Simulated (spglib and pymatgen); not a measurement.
Space group P6₃/mmc (No. 194); a = 5.442 Å, b = 5.442 Å, c = 6.757 Å, α = 90.00°, β = 90.00°, γ = 120.00°

| atom | site | symmetry | x | y | z |
|---|---|---|---|---|---|
| Gd | 2d | -6m2 | 0.6667 | 0.3333 | 0.2500 |
| Gd | 2a | -3m. | 0.0000 | 0.0000 | 0.0000 |
| In | 2c | -6m2 | 0.3333 | 0.6667 | 0.2500 |

The cell is strained by -3 % along [100]; perpendicular directions and fractional coordinates are kept.

Which space group has the crystal after this change?

Orthorhombic, point group mmm (order 8, from 24), Pearson symbol oS12. Sites in one of the equivalent settings:

Space group Cmcm (No. 63); a = 5.2790 Å, b = 9.4263 Å, c = 6.7569 Å, α = 90.00°, β = 90.00°, γ = 90.00°

```tsv
atom	site	symmetry	x	y	z
Gd	4c	m2m	0.0000	0.6667	0.2500
Gd	4a	2/m..	0.0000	0.0000	0.0000
In	4c	m2m	0.0000	0.3333	0.2500
```

Structure: Materials Project mp-638079, relaxed with DFT. (spglib and pymatgen; tolerance 0.01 Å.)
